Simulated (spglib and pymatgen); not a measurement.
Film: K(PIr)2, I4/mmm (No. 139), a = b = 3.9371 Å, c = 13.1059 Å, α = β = γ = 90.00°.

Substrate: CaF2, Fm-3m (No. 225), a = b = c = 5.5160 Å, α = β = γ = 90.00°; face (111).

Q: How well do low-index faces of K(PIr)2 match CaF2 (111)? Give a small common cell within about 3 % in length and 1 % in angle.

A: Several could match; the one computed here: lattice matching after Zur and McGill, cells up to 250 Å², about 3 % in length and 1 % in angle, strain as put on the film; geometry alone, chemistry at the interface ignored.

| film face | film meshes | substrate meshes | area (Å²) | side 1 (Å) | side 2 (Å) | angle (°) | strain 1 (%) | strain 2 (%) |
|---|---|---|---|---|---|---|---|---|
| (001) | 5 | 6 | 79.1 | 3.90 | 20.27 | 90.0 | -0.9 | +3.0 |
| (100) | 2 | 8 | 105.4 | 7.80 | 14.06 | 73.9 | -0.9 | +2.8 |
| (110) | none | – | – | – | – | – | – | – |
| (101) | 2 | 4 | 52.7 | 3.90 | 13.51 | 90.0 | -0.9 | -1.3 |

CaF2: The structure is the DFT-relaxed one (GGA, GGA+U or r2SCAN) of Materials Project entry mp-2741.

The structure is the DFT-relaxed one (GGA, GGA+U or r2SCAN) of Materials Project entry mp-1206920. Analysis: spglib and pymatgen, 0.01 Å.
